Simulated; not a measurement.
Consider the energy of one form of Sr2Cu(OF)2 over another. The value is E(A) − E(B), in meV per atom.

A: Sr2Cu(OF)2 (I4/mmm), 7 atoms in the cell; this is a structure built by hand that this text hasn't matched to a measured one; metallic (partly filled levels) with PBE; spin state with PBE: run without spin, k-point mesh 10×10×10 on the run's own vectors.
```
CELL_PARAMETERS angstrom
      0.00000    -3.87497     0.00000
      3.87497     0.00000     0.00000
     -1.93749     1.93749     6.81703
ATOMIC_POSITIONS crystal
  Cu 0.00000 0.00000 0.00000
  O  0.50000 0.00000 0.00000
  O  0.00000 0.50000 0.00000
  F  0.19144 0.19144 0.38287
  F  0.80856 0.80856 0.61713
  Sr 0.37354 0.37354 0.74708
  Sr 0.62646 0.62646 0.25292
```

B: Sr2Cu(OF)2 (I4/mmm), 7 atoms in the cell; this is a cell whose start was taken from, or built on, an entry of a structure database, and that this text hasn't matched to a measured one; spin state with PBE: run without spin, k-point mesh 10×10×10 on the run's own vectors.
```
CELL_PARAMETERS angstrom
      0.00000    -3.99978     0.00000
      3.99978     0.00000     0.00000
     -1.99989     1.99989     6.47947
ATOMIC_POSITIONS crystal
  Sr 0.63454 0.63454 0.26908
  Sr 0.36546 0.36546 0.73092
  Cu 0.00000 0.00000 0.00000
  O  0.00000 0.50000 0.00000
  O  0.50000 0.00000 0.00000
  F  0.75000 0.25000 0.50000
  F  0.25000 0.75000 0.50000
```

All numbers come from an electronic-structure code, plane waves with PAW, the program's default PAW set, cutoff 420 eV. The structures are at rest with PBE. Neutral cells; Fermi-Dirac smearing of at most 0.05 eV in the solids, energies taken to zero width. A dispersion term (D3(BJ), or D4 for r2SCAN) was computed beside these levels and is taken off wherever the name lacks it. Space groups of crystals are read within 0.01 Å. Nuclei at rest; no vibrational terms. The structures are the rest points that the relaxations reached, not proven lowest. No Hubbard U is applied. No phonons were computed, so the higher form may be unstable once its symmetry is let go.

Estimate the value that PBE returns for this input.

45 meV/atom for A less B, so Sr2Cu(OF)2 (I4/mmm) (B) lies lower.
